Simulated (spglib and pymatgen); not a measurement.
The cell below is in an arbitrary setting: basis, origin, orientation and order of atoms are not standard.

```
CELL_PARAMETERS angstrom
      0.00000     0.00000    -6.02139
     -5.00744     8.67315     6.02139
     10.01489     0.00000    -6.02139
ATOMIC_POSITIONS crystal
  Al 0.64188 0.78231 0.24022
  Al 0.80854 0.11564 0.90688
  Nd 0.03864 0.21719 0.20133
  Nd 0.52598 0.30854 0.80533
  Nd 0.12998 0.82120 0.71399
  Nd 0.16642 0.07675 0.43311
  Nd 0.77042 0.58942 0.34177
  Nd 0.25776 0.68076 0.94577
  Ni 0.12317 0.44898 0.57355
  Ni 0.62317 0.44898 0.57355
  S  0.10620 0.02898 0.67113
  S  0.72136 0.96656 0.99355
  S  0.70378 0.54656 0.09113
  S  0.71782 0.22125 0.48652
  S  0.77148 0.58967 0.80127
  S  0.04378 0.35139 0.05597
  S  0.64136 0.86898 0.47597
  S  0.02620 0.93139 0.15355
  S  0.43936 0.11564 0.90688
  S  0.13079 0.36195 0.71424
  S  0.44554 0.30828 0.34583
  S  0.27270 0.78231 0.24022
  S  0.08623 0.53601 0.43286
  S  0.49920 0.67670 0.66058
```

Problem. What is the symmetry of this crystal? Give space group, standard cell and sites.

Solution. Hexagonal, point group 6, Pearson symbol hP24; the primitive cell holds 24 atoms. Sites, in one of the equivalent choices of origin:

Space group P6₃ (No. 173); a = b = 10.015 Å, c = 6.021 Å, α = β = 90.00°, γ = 120.00°

```csv
atom,site,symmetry,x,y,z
Nd,6c,1,0.1404,0.3722,0.2291
Al,2b,3..,0.6667,0.3333,0.1521
Ni,2a,3..,0.0000,0.0000,0.0042
S,2b,3..,0.3333,0.6667,0.0213
S,6c,1,0.5176,0.0976,0.0035
S,6c,1,0.2277,0.1407,0.2688
```

Coordinates from mp-975614 of the Materials Project (computed, not measured). Worked out with spglib and pymatgen to 0.01 Å.
